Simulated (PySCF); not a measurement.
Gas-phase reaction: SiF2(OH)2 + 2 HF → SiF4 + 2 H2O

Method: PySCF energies plus ideal-gas RRHO corrections (1 bar). † marks an energy on the PBE0/def2-TZVP geometry and frequencies; other levels use their own. MP2 freezes the core. 6-31G* has spherical d functions here. All species are closed-shell singlets. B3LYP is the form with VWN-RPA correlation. SiF2(OH)2: computed as isolated molecules; such fragments, hydroxides, amides, oligomers or adducts are transient or little studied in the gas. MP2 isn't extrapolated to the basis-set limit.

PBE/def2-SVP gives ΔH°(298 K) = -67 kJ.

### Question
What do M06-2X/def2-TZVP†, MP2/def2-SVP†, B3LYP/6-31G* give?

### Answer
M06-2X/def2-TZVP†: -59 kJ; MP2/def2-SVP†: -57 kJ; B3LYP/6-31G*: -114 kJ. For scale, ΔH°(298 K) is -67 kJ at this level, -63 kJ at ωB97M-V/def2-TZVP†, and runs from -114 to -54 kJ over the 20 levels computed († marks an energy on the PBE0/def2-TZVP geometry).
